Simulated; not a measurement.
# Stack of 2H-HfCl2 under 2H-WSSe, shifted by a third of the diagonal in a perpendicular field

Wanted: the out-of-plane response of the stack of 2H-HfCl2 under 2H-WSSe, shifted by a third of the diagonal. A positive field points along +c.

Program: an electronic-structure code. Level of theory: plane-wave DFT, PBE-D3(BJ), built-in PAW. Results are calculated unless marked as measured.

Most raw output is cut from this account.

## (1) The starting structure

The cell holds 6 atoms: 2 Cl, 1 Hf, 1 Se, 1 W and 1 S. Cell: a = 3.405 Å, b = 3.405 Å, c = 51.413 Å, α = 90.0°, β = 90.0°, γ = 120.0°. Regions: layer 1: 2H-HfCl2, 3 atoms (2 Cl and 1 Hf); layer 2: 2H-WSSe, 3 atoms (1 Se, 1 W and 1 S). Vacuum lies along c.

## (2) Relaxation

The starting cell is a guess, so the in-plane lattice and the atoms are relaxed first, with the slab cut off from its images along the normal.

Contents of input.yaml:

```yaml
crystal:
  lattice:
    - [3.40535, 0.0, 0.0]
    - [-1.702675, 2.9491196088, 0.0]
    - [0.0, 0.0, 51.4132662696]
  atoms:
    - { symbol: Cl, position: [0.3333333333, 0.6666666667, 0.4006747965] }
    - { symbol: Hf, position: [0.0, 0.0, 0.4347949148] }
    - { symbol: Cl, position: [0.3333333333, 0.6666666667, 0.4689150332] }
    - { symbol: Se, position: [0.6666666667, 0.3333333333, 0.529210755] }
    - { symbol: W, position: [0.3333333333, 0.6666666667, 0.5663747026] }
    - { symbol: S, position: [0.6666666667, 0.3333333333, 0.5993252035] }
  periodic: [true, true, false]
kpoints:
  mp_grid: { grid: [12, 12, 1] }
hamiltonian:
  xc: pbe
  dispersion: d3bj
scf:
  occupations: { method: fermi_dirac, width: 0.05 }
  convergence: { dr2_threshold: 1.0e-09 }
relax:
  f_tol: 0.004
  max_steps: 90
  cell: {}
output:
  write_potential: true
  write_density: true
  volumetric_format: npy
```

Launch:

```
> dft run input.yaml --threads 2 --pin off --max-ram 4096MiB --backend cpu --events-out ev --progress --plain --runs-dir out
```

Run time: 3.8 min. Hardware: 2 threads of Arm Neoverse V2, shared host; peak memory 0.94 GiB; 7.4 min of CPU time.

Step by step:

| step | energy less that of the first step (eV) | largest force component (eV/Å) | volume (Å³) |
| --- | --- | --- | --- |
| 1 | 0.0000 | 3.1205 | 516.33 |
| 2 | -0.8979 | 0.8805 | 506.38 |
| 3 | -1.0624 | 0.5553 | 458.75 |
| 4 | -1.1167 | 0.0524 | 475.66 |
| 5 | -1.1179 | 0.0263 | 474.15 |
| 6 | -1.1178 | 0.0486 | 474.04 |
| 7 | -1.1180 | 0.0114 | 473.92 |
| 8 | -1.1181 | 0.0007 | 473.75 |
| 9* | -1.1168 | 0.0007 | 473.75 |

Relaxation steps marked * repeat the geometry before them on a plane-wave basis chosen anew for their cell, so energy and pressure can jump there. Relaxation step 6 was tried and not accepted.

Forces are held to the 6 operations that the run works with; a distortion that breaks them can't arise in this run.

| cell as run | before | after | change |
| --- | --- | --- | --- |
| a (Å) | 3.405 | 3.262 | -4.2 % |
| b (Å) | 3.405 | 3.262 | -4.2 % |

The atoms that moved most (Å, along periodic axes as changes of fractional coordinates times the final cell, across vacuum about the mean position):

| atom | dx | dy | dz | length |
| --- | --- | --- | --- | --- |
| S6 | 0.000 | 0.000 | -0.267 | 0.267 |
| Se4 | 0.000 | 0.000 | 0.109 | 0.109 |
| W5 | 0.000 | 0.000 | -0.101 | 0.101 |
| Hf2 | 0.000 | 0.000 | 0.089 | 0.089 |
| Cl3 | 0.000 | 0.000 | 0.087 | 0.087 |
| Cl1 | 0.000 | 0.000 | 0.083 | 0.083 |

The relaxed structure:

```xyz
6
Lattice="3.2619 0.0000 0.0000 -1.6309 2.8249 0.0000 0.0000 0.0000 51.4133" Properties=species:S:1:pos:R:3
Cl    0.0000    1.8833   20.6835
Hf    0.0000    0.0000   22.4429
Cl    0.0000    1.8833   24.1956
Se    1.6309    0.9416   27.3171
W     0.0000    1.8833   29.0183
S     1.6309    0.9416   30.5462
```

Numbers from this step:

```
energy at zero smearing : -34644.7308 eV
```

The lattice constant a goes from 3.405 to 3.262 Å.

## (3) Single point, field 0, start network

A sawtooth potential applies the field, turning back in the middle of the vacuum. With the dipole correction the typed value is the field outside the slab. The induced dipole is small, so the SCF threshold is tight.

The cell differs from the one that the last finished run ended in (c 51.413 → 27.863 Å).

Contents of input.yaml:

```yaml
crystal:
  lattice:
    - [3.2618924417, 0.0, 0.0]
    - [-1.6309462209, 2.8248817189, 0.0]
    - [0.0, 0.0, 27.862731855]
  atoms:
    - { symbol: Cl, position: [0.3333333333, 0.6666666667, 0.3230121169] }
    - { symbol: Hf, position: [0.0, 0.0, 0.3861577886] }
    - { symbol: Cl, position: [0.3333333333, 0.6666666667, 0.4490637944] }
    - { symbol: Se, position: [0.6666666667, 0.3333333333, 0.5610931315] }
    - { symbol: W, position: [0.3333333333, 0.6666666667, 0.6221526269] }
    - { symbol: S, position: [0.6666666667, 0.3333333333, 0.6769878831] }
kpoints:
  mp_grid: { grid: [18, 18, 1] }
  band_path:
    path: [[0, 0, 0], [0.5, 0, 0], [0.33333333, 0.33333333, 0], [0, 0, 0]]
    npoints: 16
hamiltonian:
  xc: pbe
  dispersion: d3bj
scf:
  occupations: { method: fermi_dirac, width: 0.02585 }
  convergence: { dr2_threshold: 1.0e-10 }
efield:
  axis: 3
  dipole_correction: true
  ramp_position: 0.97
  ramp_width: 0.06
  amplitude: 0
output:
  dos: { projected: true, e_range: [-6, 5] }
  write_potential: true
  write_density: true
  volumetric_format: npy
  elf: true
```

Wall time 39 s (2 threads); peak memory 0.81 GiB.

Numbers from this step:

```yaml
dipole_along_the_normal: -0.04301 e·Å
gap_along_the_path: 0.3679 eV
smallest_direct_gap_along_the_path: 0.3679 eV
step_between_the_vacuum_levels: 0.8445 eV
ionisation_energy_upper_face: 4.540 eV
electron_affinity_upper_face: 4.172 eV
ionisation_energy_lower_face: 3.695 eV
gap_the_smaller_of_path_and_mesh: 0.3679 eV
```

Running mean over a fixed 2.8 Å (it still follows the layers) of the planar mean; the ramp of the sawtooth is left out. Table of electron's electrostatic potential energy less the Fermi level by z:

| z (Å) | electron's electrostatic potential energy less the Fermi level (eV) |
| --- | --- |
| 4 | 3.51 |
| 5 | 3.51 |
| 6 | 3.49 |
| 7 | 2.86 |
| 8 | -1.36 |
| 9 | -5.38 |
| 10 | -9.95 |
| 11 | -9.47 |
| 12 | -8.36 |
| 13 | -3.38 |
| 14 | -1.22 |
| 15 | -2.47 |
| 16 | -8.02 |
| 17 | -11.0 |
| 18 | -11.4 |
| 19 | -5.34 |
| 20 | -0.0649 |
| 21 | 3.83 |
| 22 | 4.33 |
| 23 | 4.35 |
| 24 | 4.36 |

The density of states has structure finer than the step of the table below, so its rows give means over 0.25 eV, whole bins alone (the curve runs from -6 to 2.02 eV). Peaks (eV: height): -5.920: 9.16, -5.700: 11.2, -5.560: 10.2, -5.500: 10.5, -4.810: 10.1, -4.680: 14.2, 1.310: 9.68.

Density of states against energy, zero at the Fermi level of the run, which the smearing sets inside the gap; means over each step:

energy (eV), density of states (states/eV a cell) and a bar:
```
    -5.75        7.5 ##########################
    -5.50        7.0 ########################
    -5.25        4.1 ##############
    -5.00        4.6 ################
    -4.75        8.8 ##############################
    -4.50        3.0 ##########
    -4.25        1.9 #######
    -4.00        2.0 #######
    -3.75        1.3 ####
    -3.50        4.1 ##############
    -3.25        3.3 ###########
    -3.00        2.8 ##########
    -2.75        2.3 ########
    -2.50        0.7 ##
    -2.25        2.9 ##########
    -2.00        2.4 ########
    -1.75        1.5 #####
    -1.50        2.5 #########
    -1.25        3.8 #############
    -1.00        1.0 ####
    -0.75        0.6 ##
    -0.50        0.4 #
    -0.25        0.2 #
     0.00        0.0 
     0.25        0.3 #
     0.50        2.9 ##########
     0.75        3.3 ###########
     1.00        5.1 ##################
     1.25        6.5 ######################
     1.50        4.6 ################
     1.75        3.8 #############
```

Projected DOS per atom over height of the atomic layer and energy from the Fermi level. Layers: Cl Hf Cl Se W S from below.

Ten even steps from '0' (0.00 states/eV) to '9' (2.77 states/eV), each cell a mean:
```
030152
030192
030292
010160
000020
000000
010000
010000
070000
050010
000041
000162
000111
000422
000533
000423
000122
000122
514445
505111
516233
716224
```
Columns: height of the atomic layer (Å) from 9 to 18.9 (not evenly spaced); rows upwards: energy from the Fermi level (eV) from -5.96 to 1.96.

Electronic bands along the path, in eV, zero at the Fermi level of the run, which the smearing sets inside the gap:

| point | band 35 | band 36 | band 37 | band 38 | band 39 | band 40 | band 41 | band 42 |
| --- | --- | --- | --- | --- | --- | --- | --- | --- |
| Γ | -2.78 | -2.78 | -1.51 | -1.14 | 1.17 | 1.17 | 1.43 | 1.43 |
| halfway | -3.13 | -3.10 | -2.22 | -1.33 | 0.60 | 1.02 | 1.16 | 1.62 |
| M | -3.55 | -2.53 | -2.34 | -1.63 | 1.12 | 1.45 | 2.18 | 2.42 |
| halfway | -4.17 | -3.55 | -1.83 | -0.99 | 0.82 | 1.71 | 2.17 | 2.39 |
| K | -4.64 | -3.74 | -1.47 | -0.18 | 0.18 | 1.65 | 1.94 | 2.43 |
| halfway | -3.55 | -2.85 | -2.16 | -1.16 | 0.34 | 0.84 | 1.21 | 1.44 |
| Γ | -2.78 | -2.78 | -1.51 | -1.14 | 1.17 | 1.17 | 1.43 | 1.43 |

ELF in the ca plane at fractional y = 0.667, with atoms of Cl and W within 0.2 Å of it. It is the smooth field of the valence electrons, not physical close to the nuclei.

Ten even steps from '0' (0.00) to '9' (0.90), each cell a mean:
```
00000012221124211222100378777533357888752100
00000001211124211121000478777533357888752100
00001367774112114777510256776422236776531000
00024799998411148999950013453356633443100000
00136998678721278768982001222574563220000000
00136998568721278658982000122562573210000000
00025899998521258999961012343367742332100000
00002478886212125888620146666323335765421000
```
Columns run along c (16.0 Å, from fractional 0.22 to 0.79 of the cell), rows up along a (3.3 Å). Atoms in or near the plane, at fractional coordinates: Cl at (0.32, 0.33), Cl at (0.45, 0.33), W at (0.62, 0.33).

Valence density in the ca plane at fractional y = 0.667, with atoms of Cl and W within 0.2 Å of it. It is the smooth field of the valence electrons, not physical close to the nuclei.

Values in e/Å³, 5 rows by 16 columns, each cell a mean:
```
0.0 0.0 0.0 0.0 0.0 0.0 0.0 0.1 0.4 0.6 0.2 0.1 0.1 0.4 0.5 0.3
0.0 0.0 0.0 0.0 0.0 0.0 0.2 0.4 0.3 0.4 0.4 0.2 0.1 0.3 0.4 0.6
0.0 0.0 0.0 0.0 0.0 0.0 0.7 1.4 0.4 0.3 1.3 1.0 0.1 0.1 0.4 3.6
0.0 0.0 0.0 0.0 0.0 0.0 0.9 1.2 0.5 0.3 1.2 1.1 0.1 0.1 0.5 4.4
0.0 0.0 0.0 0.0 0.0 0.0 0.3 0.9 0.3 0.3 0.8 0.5 0.1 0.2 0.4 1.4
```
Columns run along c (16.0 Å, from fractional 0.07 to 0.64 of the cell), rows up along a (3.3 Å). Atoms in or near the plane, at fractional coordinates: Cl at (0.32, 0.33), Cl at (0.45, 0.33), W at (0.62, 0.33).

Electrostatic potential energy in the ca plane at fractional y = 0.667, with atoms of Cl and W within 0.2 Å of it. With pseudopotentials it is smooth inside the atoms' cores, unlike the true potential.

Ten even steps from '0' (-49 eV) to '9' (8 eV), each cell a mean:
```
86668899999999877888888888999999999999999999
76668899999999777888888878999999999999999999
87778888999999888887678888999999999999999999
88888743589999998852126899999999999999999999
89988400169999999720003799999999999999999999
89988300169999999720003799999999999999999999
88888632489999999851015899999999999999999999
87778888899999888876568889999999999999999999
```
Columns run along c (16.0 Å, from fractional 0.36 to 0.94 of the cell; values clipped at the 3rd and 97th percentile), rows up along a (3.3 Å). Atoms in or near the plane, at fractional coordinates: Cl at (0.45, 0.33), W at (0.62, 0.33).

The gap is 0.37 eV, with the valence edge 4.54 eV and the conduction edge 4.17 eV under the upper vacuum level. Spin-orbit coupling, left out in this run, matters for the bands of elements this heavy.

## (4) Atoms held, field 0.1 V/Å

input.yaml: that of step 3 with these lines changed.

```diff
@@ -26,7 +26,6 @@
   dipole_correction: true
-  ramp_position: 0.97
-  ramp_width: 0.06
-  amplitude: 0
+  ramp_position: 0.9551
+  ramp_width: 0.0908
+  amplitude: 0.1
 output:
-  dos: { projected: true, e_range: [-6, 5] }
   write_potential: true
@@ -34,2 +33 @@
   volumetric_format: npy
-  elf: true
```

Elapsed: 41 s, on 2 threads; peak memory 0.81 GiB; 80 s of CPU time.

The dipole is 0.00963 e·Å, 0.0526 e·Å from its value without field, and the gap 0.491 eV.

## (5) Atoms held, field -0.1 V/Å

input.yaml: that of step 4 with these lines changed.

```diff
@@ -28,3 +28,3 @@
   ramp_width: 0.0908
-  amplitude: 0.1
+  amplitude: -0.1
 output:
```

The job ended after 42 s (2 threads; peak memory 0.8 GiB).

The dipole is -0.0958 e·Å, -0.0528 e·Å from its value without field, and the gap 0.248 eV.

## (6) Response, atoms held

This step: plane-wave DFT, PBE-D3(BJ), built-in PAW; response to a field along the normal, atoms held.

The dipoles give the slope, and the difference of two potentials shows where the field is screened.

This step gave:

| Quantity | Value |
| --- | --- |
| equivalent conductor thickness p/(ε₀AE) | 10.35 Å |
| distance between the outer atoms | 9.863 Å |

The dipole of the cell by applied field:

| applied field (V/Å) | dipole of the cell (e·Å) |
| --- | --- |
| -0.1000 | -0.0958 |
| 0.0000 | -0.0430 |
| 0.1000 | 0.00963 |

Local field over the applied field, running mean. From the potentials at -0.1 and 0.1 V/Å; running mean over 2.8 Å. Table of local field over applied field by z:

| z (Å) | local field over applied field |
| --- | --- |
| 4.5 | 0.999 |
| 5.0 | 0.997 |
| 5.5 | 0.991 |
| 6.0 | 0.974 |
| 6.5 | 0.931 |
| 7.0 | 0.838 |
| 7.5 | 0.699 |
| 8.0 | 0.540 |
| 8.5 | 0.390 |
| 9.0 | 0.262 |
| 9.5 | 0.164 |
| 10.0 | 0.120 |
| 10.5 | 0.113 |
| 11.0 | 0.111 |
| 11.5 | 0.111 |
| 12.0 | 0.139 |
| 12.5 | 0.209 |
| 13.0 | 0.280 |
| 13.5 | 0.326 |
| 14.0 | 0.340 |
| 14.5 | 0.319 |
| 15.0 | 0.253 |
| 15.5 | 0.163 |
| 16.0 | 0.0910 |
| 16.5 | 0.0538 |
| 17.0 | 0.0390 |
| 17.5 | 0.0445 |
| 18.0 | 0.0718 |
| 18.5 | 0.130 |
| 19.0 | 0.236 |
| 19.5 | 0.382 |
| 20.0 | 0.545 |
| 20.5 | 0.702 |
| 21.0 | 0.839 |
| 21.5 | 0.931 |
| 22.0 | 0.974 |
| 22.5 | 0.991 |
| 23.0 | 0.997 |
| 23.5 | 0.999 |

Electrons, planar mean, per unit field. Table of induced electron density by z:

| z (Å) | induced electron density (e/Å³ per V/Å) |
| --- | --- |
| 4.5 | 4.5e-6 |
| 5.0 | 1.2e-5 |
| 5.5 | 3.4e-5 |
| 6.0 | 9.6e-5 |
| 6.5 | 2.7e-4 |
| 7.0 | 7.3e-4 |
| 7.5 | 0.00187 |
| 8.0 | 0.00352 |
| 8.5 | 0.00263 |
| 9.0 | 0.00108 |
| 9.5 | -4.7e-4 |
| 10.0 | -4.8e-4 |
| 10.5 | 7.7e-4 |
| 11.0 | -4.5e-4 |
| 11.5 | 3.1e-4 |
| 12.0 | 4.1e-4 |
| 12.5 | -9.1e-4 |
| 13.0 | -0.00213 |
| 13.5 | -0.00223 |
| 14.0 | 2.2e-4 |
| 14.5 | 0.00242 |
| 15.0 | 0.00196 |
| 15.5 | 8.2e-4 |
| 16.0 | 5.7e-4 |
| 16.5 | -4.4e-4 |
| 17.0 | -3.6e-4 |
| 17.5 | 2.5e-4 |
| 18.0 | 3.6e-4 |
| 18.5 | -7.7e-4 |
| 19.0 | -8.8e-4 |
| 19.5 | -0.00278 |
| 20.0 | -0.00337 |
| 20.5 | -0.00184 |
| 21.0 | -7.5e-4 |
| 21.5 | -2.8e-4 |
| 22.0 | -9.8e-5 |
| 22.5 | -3.3e-5 |
| 23.0 | -1.1e-5 |
| 23.5 | -3.4e-6 |

The smaller of the gaps on the path and on the k-mesh, counted as 0 under 0.03 eV. Gap against applied field:

| applied field (V/Å) | gap (eV) |
| --- | --- |
| -0.1000 | 0.248 |
| 0.0000 | 0.368 |
| 0.1000 | 0.491 |

By hand: between -0.1 and 0.1 V/Å the dipole changes by 0.1054 e·Å, a slope of 0.5272 e·Å²/V. A perfect conductor of thickness t has p = ε₀AEt, so t = 180.95 × 0.5272 / 9.214 = 10.35 Å (e/ε₀ = 180.95 V·Å, A in Å²).

The induced dipole is that of a conductor 10.35 Å thick.

## (7) Summary of results

| Item | Value |
| --- | --- |
| gap without field | 0.368 eV |
| ionisation energy, upper face | 4.54 eV |
| electron affinity, upper face | 4.17 eV |
| step between the vacuum levels | 0.845 eV |
| equivalent conductor thickness, atoms held | 10.4 Å |

What this shows: The induced dipole equals that of a perfect conductor 10.35 Å thick, while the outer atoms lie 9.86 Å apart; an out-of-plane ε follows only once a thickness t is chosen, by 1 − 1/ε = 10.35 Å / t. The two faces differ: the vacuum level above lies 0.84 eV higher than the one below. The gap goes from 0.37 eV to 0.25 eV at -0.1 V/Å. With the field reversed the gap is 0.49 eV at 0.1 V/Å. Semilocal functionals give gaps that are too small, and excitons are not included. Spin-orbit coupling is left out, which matters for the bands of elements this heavy.

[Logs are printed without paths, hosts, clocks, repeated set-up lines and the standing remarks that a program may print on its own settings, such as how far it seeks lower states.]

[Hosts, paths, dates, database ids (printed as entryN), source tags and the programs' standing remarks are cut or masked in the printed files.]

[Maps of the electrostatic potential energy from the program leave out the sawtooth potential of an applied field or a dipole correction, so their vacuum need not be flat; planar profiles and work functions include it.]

[The density of states shown here was stored with 400 of the rows of the run's finer table, so its peaks can read low, often by over a quarter, or be missed, and its means over a window can be off by a tenth or more.]
